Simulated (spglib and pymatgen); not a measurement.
DyZnPd in P-62m

Space group P-62m (No. 189); a = 7.2181 Å, b = 7.2181 Å, c = 3.8553 Å, α = 90.00°, β = 90.00°, γ = 120.00°

```csv
atom,site,symmetry,x,y,z
Dy,3g,m2m,0.4048,0.4048,0.5000
Zn,3f,m2m,0.0000,0.2497,0.0000
Pd,2c,-6..,0.3333,0.6667,0.0000
Pd,1b,-62m,0.0000,0.0000,0.5000
```

The cell is strained by -3 % along [010]; perpendicular directions and fractional coordinates are kept.

Q: Which space group has the crystal after this change?

A: Orthorhombic, point group mm2 (order 4, from 12), Pearson symbol oS18. (No energy is implied.) Sites in one of the equivalent settings:

Space group Amm2 (No. 38); a = 3.8553 Å, b = 12.5021 Å, c = 7.0016 Å, α = 90.00°, β = 90.00°, γ = 90.00°

| atom | site | symmetry | x | y | z |
|---|---|---|---|---|---|
| Dy | 4e | m.. | 0.5000 | 0.2976 | 0.2976 |
| Dy | 2b | mm2 | 0.5000 | 0.5000 | 0.9048 |
| Zn | 4d | m.. | 0.0000 | 0.1249 | 0.1249 |
| Zn | 2a | mm2 | 0.0000 | 0.0000 | 0.7503 |
| Pd | 4d | m.. | 0.0000 | 0.3333 | 0.0000 |
| Pd | 2b | mm2 | 0.5000 | 0.5000 | 0.5000 |

Coordinates from mp-1078837 of the Materials Project (computed, not measured). Worked out with spglib and pymatgen to 0.01 Å.
